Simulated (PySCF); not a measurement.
Gas-phase reaction: 3 (CH3)3SiOH + H2 + C3H4 (allene) → 3 (CH3)3SiH + 3 HCHO (formaldehyde)

Method: PySCF energies (xtb for GFN2) plus ideal-gas RRHO corrections (1 bar). † marks an energy on the PBE0/def2-TZVP geometry and frequencies; other levels use their own. CCSD(T) freezes the core. All species are closed-shell singlets. B3LYP is the form with VWN-RPA correlation. CCSD(T) isn't extrapolated to the basis-set limit. The harmonic model lacks anharmonicity and excited electronic states, which grow with temperature; levels with a mode under 35 cm⁻¹ are left out. Internal rotation in (CH3)3SiOH, (CH3)3SiH is treated as a harmonic vibration of one conformer, which makes the entropy rough.

ΔH° and ΔS° at 298 K: B3LYP/def2-TZVP† 433 kJ, 163 J/K; CCSD(T)/def2-SVP† 347 kJ, 163 J/K; GFN2-xTB 438 kJ, 152 J/K; PBE0/def2-SVP† 390 kJ, 163 J/K.

**Question.** With the heat capacities included, give log10 K (1 bar) at 600, 800, 1000, 1400, 1600 K from B3LYP/def2-TZVP†, CCSD(T)/def2-SVP†, GFN2-xTB, PBE0/def2-SVP†.

**Answer.** 
| T (K) | B3LYP/def2-TZVP† | CCSD(T)/def2-SVP† | GFN2-xTB | PBE0/def2-SVP† |
|---|---|---|---|---|
| 600 | -29.7 | -22.2 | -30.6 | -26.0 |
| 800 | -20.7 | -15.1 | -21.5 | -17.9 |
| 1000 | -15.4 | -10.9 | -16.1 | -13.1 |
| 1400 | -9.4 | -6.2 | -10.0 | -7.8 |
| 1600 | -7.6 | -4.7 | -8.1 | -6.2 |
